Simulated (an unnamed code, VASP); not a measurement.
# Sn2Ge: VASP beside the unnamed code, part 2 of 2

Wanted: the spread between two codes on one cell, functional and k mesh. The cell is generated by rule, not measured, and may not be a known phase. The cell is taken from a series of runs on this material, whose earlier steps may have relaxed, scaled, displaced or heated it; both programs get it as it stands.

VASP 6.6.1 and the unnamed code.

So far. Step 2 (VASP: single point, LDA, pair 1): The run ends at a pressure of 0.03 GPa, with forces up to 0.14 eV/Å. Step 3 (unnamed code: single point, LDA, pair 1): The run ends at a pressure of 0.07 GPa, with forces up to 0.14 eV/Å.

The structure was built from a prototype and need not be the compound's stable phase.

### 5. The unnamed code: single point, LDA, pair 2

Level of this step: the unnamed code beside VASP: Kohn-Sham DFT, plane waves, LDA (unnamed code).

A single point takes one fixed geometry, so differences don't come from the geometry; what else differs is listed under the comparison.

The cell is taken from a series of runs on this material, whose earlier steps may have relaxed, scaled, displaced or heated it; both programs get it as it stands.

input.yaml

```yaml
crystal:
  lattice:
    - [5.87551948, 0.0, 0.0]
    - [0.0, 5.87551948, 0.0]
    - [0.0, 0.0, 11.75103896]
  atoms:
    - { symbol: Ge, position: [0.0, 0.0, 0.5] }
    - { symbol: Ge, position: [0.0, 0.0, 0.0] }
    - { symbol: Ge, position: [0.5, 0.5, 0.25] }
    - { symbol: Ge, position: [0.5, 0.5, 0.75] }
    - { symbol: Sn, position: [0.2596278368, 0.2403721632, 0.125] }
    - { symbol: Sn, position: [0.2403721632, 0.2596278368, 0.625] }
    - { symbol: Sn, position: [0.7403721632, 0.7596278368, 0.125] }
    - { symbol: Sn, position: [0.7596278368, 0.7403721632, 0.625] }
    - { symbol: Sn, position: [0.75, 0.25, 0.375] }
    - { symbol: Sn, position: [0.75, 0.25, 0.875] }
    - { symbol: Sn, position: [0.25, 0.75, 0.375] }
    - { symbol: Sn, position: [0.25, 0.75, 0.875] }
kpoints:
  mp_grid: { grid: [6, 6, 4] }
hamiltonian:
  xc: lda
scf:
  occupations: { method: methfessel_paxton, width: 0.2 }
output:
  forces: true
  stress: true
  eigenvalues: true
```

Command:

```sh
dft run input.yaml --threads 8 --pin off --max-ram 14336MiB --backend cpu --events-out ev --progress --plain --runs-dir out
```

Numbers of over 12 decimals in the logs are rounded to 6 here.

Log:

```text
[...]
Crystal: 12 atoms, lattice volume = 405.666 Å³
Basis set: ecut = 420 eV, 7891 PW (Γ)
Bands: 101, of which v1, the nominal top of the filled ones, is band 84 counted from 1 (83 counted from 0)
Symmetry: 8 space group operations
[...]
k-points: 39 of 144
[...]
k-point 0: bands = [... 80 lower, 5.3870, 6.1784, 6.1817, 6.7428, 6.7557, 6.9863, 7.0231, 7.2344, ... 13 higher]
  k-point 1: bands = [... 80 lower, 5.5380, 5.9160, 5.9375, 6.6981, 6.7055, 7.0706, 7.0716, 7.0778, ... 13 higher]
  k-point 2: bands = [... 80 lower, 5.0873, 5.0873, 6.5476, 6.5476, 6.7068, 6.7068, 6.8555, 6.8555, ... 13 higher]
  k-point 38: bands = [... 80 lower, 5.7164, 5.7164, 6.5684, 6.5684, 7.3752, 7.3752, 7.9741, 7.9741, ... 13 higher]
[key lines of the parts left out:]
SCF converged after 8 iterations
Free energy (F): -63889.625978 eV
Fermi energy:    6.375446 eV
P = ⅓ Tr σ = 0.0622 GPa (0.622 kbar)
```

The job ended after 12 s (8 threads of Arm Neoverse V2, shared host; peak memory 2.5 GiB).

The run ends at a pressure of 0.06 GPa, with forces up to 0.27 eV/Å.

### 6. VASP: single point, LDA, pair 2

The same cell, functional (in two slightly different forms), mesh and smearing now go to VASP, with its own data sets.

INCAR

```
SYSTEM = Sn2Ge
PREC = Accurate
ENCUT = 500
EDIFF = 1E-06
NELM = 120
ISMEAR = 1
SIGMA = 0.2
LREAL = .FALSE.
ALGO = Normal
GGA = PW92
NBANDS = 104
LORBIT = 11
LWAVE = .FALSE.
LCHARG = .FALSE.
ISIF = 2
LASPH = .TRUE.
GGA_COMPAT = .FALSE.
KPAR = 2
```

POSCAR

```
Sn2Ge
1.0
    5.8755194800      0.0000000000      0.0000000000
    0.0000000000      5.8755194800      0.0000000000
    0.0000000000      0.0000000000     11.7510389600
Ge Sn
4 8
Direct
    0.0000000000      0.0000000000      0.5000000000
    0.0000000000      0.0000000000      0.0000000000
    0.5000000000      0.5000000000      0.2500000000
    0.5000000000      0.5000000000      0.7500000000
    0.2596278368      0.2403721632      0.1250000000
    0.2403721632      0.2596278368      0.6250000000
    0.7403721632      0.7596278368      0.1250000000
    0.7596278368      0.7403721632      0.6250000000
    0.7500000000      0.2500000000      0.3750000000
    0.7500000000      0.2500000000      0.8750000000
    0.2500000000      0.7500000000      0.3750000000
    0.2500000000      0.7500000000      0.8750000000
```

KPOINTS

```
Automatic mesh
0
Gamma
6 6 4
0 0 0
```

PAW data sets: Ge_d and Sn_d (LDA family, release 64).

Command:

```sh
mpirun -np 2 vasp_std
```

Log:

```text
[banner, memory and clock lines left out]
running    2 mpi-ranks, on    1 nodes
[...]
[... a notice as in an earlier step ...]

 LDA part: xc-table for (Slater(with rela. corr.)+PW92), standard interpolation
 POSCAR, INCAR and KPOINTS ok, starting setup
[...]
entering main loop
       N       E                     dE             d eps       ncg     rms          rms(c)
DAV:   1     0.215252113963E+04    0.21525E+04   -0.76858E+04  9728   0.291E+03
DAV:   2     0.463009426597E+03   -0.16895E+04   -0.16284E+04  8112   0.910E+02
DAV:   3     0.496102291876E+01   -0.45805E+03   -0.44384E+03  8368   0.282E+02
DAV:   4    -0.458944319983E+02   -0.50855E+02   -0.49353E+02  9216   0.101E+02
[...]
DAV:  12    -0.471086071944E+02    0.26570E-05   -0.91882E-05 10088   0.652E-02    0.779E-03
DAV:  13    -0.471086080593E+02   -0.86494E-06   -0.13305E-05  8544   0.266E-02    0.388E-03
DAV:  14    -0.471086079652E+02    0.94096E-07   -0.10971E-06  4952   0.659E-03
   1 F= -.47108608E+02 E0= -.47110160E+02  d E =0.465654E-02
```

Hardware: 2 MPI ranks of Intel Xeon Platinum 8488C (Sapphire Rapids), shared host.

Parts of OUTCAR (step 6):

```text
  Total        0.1999315      0.1999315     -0.2828907     -0.0878145      0.0000000      0.0000000
  in kB        0.7896288      0.7896288     -1.1172760     -0.3468231      0.0000000      0.0000000
  external PRESSURE =       0.1539939 kB  Pullay stress =       0.0000000 kB

 POSITION                                       TOTAL-FORCE (eV/Angst)
 -----------------------------------------------------------------------------------
      0.00000      0.00000      5.87552        -0.000000     -0.000000      0.008061
      0.00000      0.00000      0.00000        -0.000000     -0.000000      0.008061
      2.93776      2.93776      2.93776         0.000000      0.000000     -0.008061
      2.93776      2.93776      8.81328         0.000000      0.000000     -0.008061
      1.52545      1.41231      1.46888         0.188935     -0.188935      0.000000
      1.41231      1.52545      7.34440        -0.188935      0.188935      0.000000
      4.35007      4.46321      1.46888        -0.188935      0.188935      0.000000
      4.46321      4.35007      7.34440         0.188935     -0.188935      0.000000
      4.40664      1.46888      4.40664         0.000000      0.000000      0.000000
      4.40664      1.46888     10.28216         0.000000      0.000000      0.000000
      1.46888      4.40664      4.40664         0.000000     -0.000000      0.000000
      1.46888      4.40664     10.28216         0.000000      0.000000      0.000000
 -----------------------------------------------------------------------------------
    total drift:                               -0.000000      0.000000     -0.000000

  FREE ENERGIE OF THE ION-ELECTRON SYSTEM (eV)
  ---------------------------------------------------
  free  energy   TOTEN  =       -47.1086079652 eV

  energy  without entropy=      -47.1132645015  energy(sigma->0) =      -47.11016014

[... 2 parts as in an earlier step ...]

[... 1 further part left out ...]
[key lines of the parts left out:]
E-fermi :   4.1488
```

The run ends at a pressure of 0.02 GPa, with forces up to 0.27 eV/Å.

### 7. Side by side

Both answers:

| quantity | unnamed code | VASP | difference |
| --- | --- | --- | --- |
| pressure (GPa) | 0.06 | 0.02 | +0.05 |

Forces on 7 of the 12 atoms, those with the largest forces and the largest differences (eV/Å; atoms numbered as in POSCAR):

| atom | unnamed code x, y, z | VASP x, y, z |
| --- | --- | --- |
| Ge2 | 0.000, 0.000, 0.008 | 0.000, 0.000, 0.008 |
| Ge3 | 0.000, 0.000, -0.008 | 0.000, 0.000, -0.008 |
| Ge4 | 0.000, 0.000, -0.008 | 0.000, 0.000, -0.008 |
| Sn5 | 0.189, -0.189, 0.000 | 0.189, -0.189, 0.000 |
| Sn6 | -0.189, 0.189, 0.000 | -0.189, 0.189, 0.000 |
| Sn7 | -0.189, 0.189, 0.000 | -0.189, 0.189, 0.000 |
| Sn8 | 0.189, -0.189, 0.000 | 0.189, -0.189, 0.000 |

The forces differ by 0.1 meV/Å r.m.s., which is 0.1 % of the r.m.s. force of 0.089 eV/Å (both taken over all components).

### 8. The unnamed code: single point, LDA, pair 3

With cell and atoms fixed, the geometry can't cause a difference; cores, projectors, grids and the points listed under the comparison can.

The cell is taken from a series of runs on this material, whose earlier steps may have relaxed, scaled, displaced or heated it; both programs get it as it stands.

Edit input.yaml of step 5 so:

```diff
@@ -10,6 +10,6 @@
     - { symbol: Ge, position: [0.5, 0.5, 0.75] }
-    - { symbol: Sn, position: [0.2596278368, 0.2403721632, 0.125] }
-    - { symbol: Sn, position: [0.2403721632, 0.2596278368, 0.625] }
-    - { symbol: Sn, position: [0.7403721632, 0.7596278368, 0.125] }
-    - { symbol: Sn, position: [0.7596278368, 0.7403721632, 0.625] }
+    - { symbol: Sn, position: [0.2668487143, 0.2331512857, 0.125] }
+    - { symbol: Sn, position: [0.2331512857, 0.2668487143, 0.625] }
+    - { symbol: Sn, position: [0.7331512857, 0.7668487143, 0.125] }
+    - { symbol: Sn, position: [0.7668487143, 0.7331512857, 0.625] }
     - { symbol: Sn, position: [0.75, 0.25, 0.375] }
```

Command:

```sh
dft run input.yaml --threads 8 --pin off --max-ram 14336MiB --backend cpu --events-out ev --progress --plain --runs-dir out
```

Log:

```text
[...]
Crystal: 12 atoms, lattice volume = 405.666 Å³
Basis set: ecut = 420 eV, 7891 PW (Γ)
Bands: 101, of which v1, the nominal top of the filled ones, is band 84 counted from 1 (83 counted from 0)
Symmetry: 8 space group operations
[...]
k-points: 39 of 144
[...]
k-point 0: bands = [... 80 lower, 5.3906, 6.1802, 6.1901, 6.7380, 6.7768, 6.9178, 7.0111, 7.1573, ... 13 higher]
  k-point 1: bands = [... 80 lower, 5.5370, 5.9203, 5.9352, 6.6777, 6.6976, 7.0208, 7.0878, 7.0891, ... 13 higher]
  k-point 2: bands = [... 80 lower, 5.1220, 5.1220, 6.5383, 6.5383, 6.6569, 6.6569, 6.9175, 6.9175, ... 13 higher]
  k-point 38: bands = [... 80 lower, 5.7261, 5.7261, 6.5718, 6.5718, 7.3745, 7.3745, 7.9283, 7.9283, ... 13 higher]
[key lines of the parts left out:]
SCF converged after 8 iterations
Free energy (F): -63889.712571 eV
Fermi energy:    6.382951 eV
P = ⅓ Tr σ = 0.0366 GPa (0.366 kbar)
```

Run time: 12 s. Hardware: 8 threads of Arm Neoverse V2, shared host; peak memory 2.5 GiB.

The run ends at a pressure of 0.04 GPa, with forces up to 0.45 eV/Å.

### 9. VASP: single point, LDA, pair 3

The same cell, functional (in two slightly different forms), mesh and smearing now go to VASP, with its own data sets.

INCAR is that of step 6.

Edit POSCAR of step 6 so:

```diff
@@ -12,6 +12,6 @@
     0.5000000000      0.5000000000      0.7500000000
-    0.2596278368      0.2403721632      0.1250000000
-    0.2403721632      0.2596278368      0.6250000000
-    0.7403721632      0.7596278368      0.1250000000
-    0.7596278368      0.7403721632      0.6250000000
+    0.2668487143      0.2331512857      0.1250000000
+    0.2331512857      0.2668487143      0.6250000000
+    0.7331512857      0.7668487143      0.1250000000
+    0.7668487143      0.7331512857      0.6250000000
     0.7500000000      0.2500000000      0.3750000000
```

KPOINTS is that of step 6.

Command:

```sh
mpirun -np 2 vasp_std
```

Log:

```text
[... set-up lines as in an earlier step ...]
 entering main loop
       N       E                     dE             d eps       ncg     rms          rms(c)
DAV:   1     0.216002610001E+04    0.21600E+04   -0.76878E+04  9824   0.291E+03
DAV:   2     0.464720262697E+03   -0.16953E+04   -0.16316E+04  8112   0.921E+02
DAV:   3     0.464608177968E+01   -0.46007E+03   -0.44611E+03  8344   0.283E+02
DAV:   4    -0.460550138042E+02   -0.50701E+02   -0.49332E+02  9280   0.101E+02
[...]
DAV:  12    -0.471953948359E+02    0.72172E-06   -0.93438E-05 10256   0.632E-02    0.794E-03
DAV:  13    -0.471953954794E+02   -0.64351E-06   -0.12828E-05  8680   0.271E-02    0.393E-03
DAV:  14    -0.471953953712E+02    0.10815E-06   -0.11870E-06  4944   0.667E-03
   1 F= -.47195395E+02 E0= -.47196092E+02  d E =0.209041E-02
```

From OUTCAR (step 9):

```text
  Total        0.0605667      0.0605667     -0.1847157     -0.2148423      0.0000000      0.0000000
  in kB        0.2392081      0.2392081     -0.7295339     -0.8485190      0.0000000      0.0000000
  external PRESSURE =      -0.0837059 kB  Pullay stress =       0.0000000 kB

 POSITION                                       TOTAL-FORCE (eV/Angst)
 -----------------------------------------------------------------------------------
      0.00000      0.00000      5.87552        -0.000000     -0.000000      0.020985
      0.00000      0.00000      0.00000         0.000000     -0.000000      0.020985
      2.93776      2.93776      2.93776         0.000000      0.000000     -0.020985
      2.93776      2.93776      8.81328         0.000000      0.000000     -0.020985
      1.56787      1.36988      1.46888         0.319524     -0.319524      0.000000
      1.36988      1.56787      7.34440        -0.319524      0.319524      0.000000
      4.30764      4.50563      1.46888        -0.319524      0.319524      0.000000
      4.50563      4.30764      7.34440         0.319524     -0.319524      0.000000
      4.40664      1.46888      4.40664         0.000000      0.000000      0.000000
      4.40664      1.46888     10.28216         0.000000      0.000000      0.000000
      1.46888      4.40664      4.40664         0.000000      0.000000      0.000000
      1.46888      4.40664     10.28216         0.000000      0.000000      0.000000
 -----------------------------------------------------------------------------------
    total drift:                                0.000000      0.000000      0.000000

  FREE ENERGIE OF THE ION-ELECTRON SYSTEM (eV)
  ---------------------------------------------------
  free  energy   TOTEN  =       -47.1953953712 eV

  energy  without entropy=      -47.1974857798  energy(sigma->0) =      -47.19609217

[... 2 parts as in an earlier step ...]

[... 1 further part left out ...]
[key lines of the parts left out:]
E-fermi :   4.1563
```

The run ends at a pressure of -0.01 GPa, with forces up to 0.45 eV/Å.

### 10. Differences

Both answers:

| quantity | unnamed code | VASP | difference |
| --- | --- | --- | --- |
| pressure (GPa) | 0.04 | -0.01 | +0.04 |

Forces on 7 of the 12 atoms, those with the largest forces and the largest differences (eV/Å; atoms numbered as in POSCAR):

| atom | unnamed code x, y, z | VASP x, y, z |
| --- | --- | --- |
| Ge1 | 0.000, 0.000, 0.021 | 0.000, 0.000, 0.021 |
| Ge3 | 0.000, 0.000, -0.021 | 0.000, 0.000, -0.021 |
| Ge4 | 0.000, 0.000, -0.021 | 0.000, 0.000, -0.021 |
| Sn5 | 0.319, -0.319, 0.000 | 0.320, -0.320, 0.000 |
| Sn6 | -0.319, 0.319, 0.000 | -0.320, 0.320, 0.000 |
| Sn7 | -0.319, 0.319, 0.000 | -0.320, 0.320, 0.000 |
| Sn8 | 0.319, -0.319, 0.000 | 0.320, -0.320, 0.000 |

The forces differ by 0.1 meV/Å r.m.s., which is 0.1 % of the r.m.s. force of 0.151 eV/Å (both taken over all components).

### 11. Outcome

| Quantity | Value |
| --- | --- |
| difference in pressure (single point, LDA, pair 1) | 0.043 GPa |
| r.m.s. force difference (single point, LDA, pair 2) | 0.13 meV/Å |
| r.m.s. force difference (single point, LDA, pair 3) | 0.12 meV/Å |

The difference in pressure is 0.043 GPa (single point, LDA, pair 1), within the 1 GPa picked in this series as the mark of a large difference. How closely two codes agree says nothing of how well the functional describes the real material.

[Lines on the potential files, build, host, timing and source positions are cut from VASP's logs without a mark.]

[Logs are printed without paths, hosts, clocks, repeated set-up lines and the standing remarks that a program may print on its own settings, such as how far it seeks lower states.]

[Hosts, paths, dates, database ids (printed as entryN), source tags and the programs' standing remarks are cut or masked in the printed files.]

[VASP runs that did not converge can be left out without a line of their own.]
